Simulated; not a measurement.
Job for the program: R-CCSD(T)/cc-pVTZ on BH3OSe (SMILES OB[SeH]), a point of a bond scan (R = 0.963 Å). The run froze 16 orbitals, filled d shells among them.

Input for the program:
```yaml
crystal:
  periodic: [false, false, false]
  atoms:
    - {symbol: B, position_ang: [-0.63772716, 0.64428711, -0.86271898]}
    - {symbol: H, position_ang: [-1.32555896, 0.17458049, -1.71068208]}
    - {symbol: O, position_ang: [-0.51682332, 1.98782025, -0.80303448]}
    - {symbol: H, position_ang: [0.04946644, 2.32618291, -0.10148283]}
    - {symbol: Se, position_ang: [0.22537263, -0.64587293, 0.33452175]}
    - {symbol: H, position_ang: [0.93664535, 0.33491859, 1.17629622]}
basis:
  gaussian:
    orbitals: cc-pVTZ
    pivot_positions_ang: [[-0.63772716, 0.64428711, -0.86271898], [-1.32555896, 0.17458049, -1.71068208], [-0.51682332, 1.98782025, -0.80303448], [0.04946644, 2.32618291, -0.10148283], [0.22537263, -0.64587293, 0.33452175], [0.93664535, 0.33491859, 1.17629622]]
magnetization: {spin_polarized: false}
correlation: {method: ccsd_t, electrons: outside_noble_gas}
scf: {lower_state_search: off}
output: {orbitals: {seedname: ./end}}
```

Problem. Give the final energy of this run.

Solution. -2501.8397 hartree (reference determinant -2501.2923, T1 diagnostic 0.014).

Problem. How many basis functions does it have, and what does it roughly cost on one machine?

Solution. 145 functions; about 17 core-seconds (a rough figure).
